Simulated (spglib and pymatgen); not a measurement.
Simulated powder pattern, Co Kα, λ = 1.79026 Å (kinematic, ideal powder, no thermal factors, no anomalous dispersion; the 14 strongest lines at most, above 1 %, up to 2θ = 90°):

```
2θ (°)  I/Imax (%)
------  ----------
12.63          9.8
25.42           14
29.75           36
31.08           49
40.45           11
45.30           17
45.67           24
46.50          100
58.17           15
58.49           15
66.99          8.5
67.43           13
77.21           11
87.14           11
```

Problem. Pick the candidate that matches the pattern.
(A) CeCuSi, P-6m2 (No. 187), a = b = 4.1036 Å, c = 4.1214 Å, α = β = 90.00°, γ = 120.00°
(B) Hf2CuSi4, Cmcm (No. 63), a = 3.6827 Å, b = 32.5429 Å, c = 3.6643 Å, α = β = γ = 90.00°
(C) Hf9Re4Si, P6₃/mmc (No. 194), a = b = 8.5349 Å, c = 8.6266 Å, α = β = 90.00°, γ = 120.00°
(D) HfFeSi2, Immm (No. 71), a = 5.1036 Å, b = 7.6566 Å, c = 16.8402 Å, α = β = γ = 90.00°

Solution. B, Hf2CuSi4, Cmcm (No. 63), a = 3.6827 Å, b = 32.5429 Å, c = 3.6643 Å, α = β = γ = 90.00°

Other candidates: HfFeSi2, DFT-relaxed, Materials Project mp-28378; CeCuSi, DFT-relaxed, Materials Project mp-1226620; Hf9Re4Si, DFT-relaxed, Materials Project mp-1193862.

The structure is the DFT-relaxed one (GGA, GGA+U or r2SCAN) of Materials Project entry mp-1104535. Worked out with spglib and pymatgen to 0.01 Å.
